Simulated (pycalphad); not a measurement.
All values are pycalphad results on the COST 507 light-alloy database (1999) (1 atm), not direct measurements. These are 1990s assessments: newer ones move some temperatures and phases. Amounts are mole fractions of atoms. Diffusion is slow at the low end, where real alloys seldom reach equilibrium.

Q: Give the equilibrium state of Cu-0.2989Fe (wt.%) at 377 °C.

A: fcc, fraction 0.997, with 0.01 Fe wt.%; bcc, fraction 0.003, with 99.98 Fe wt.%.
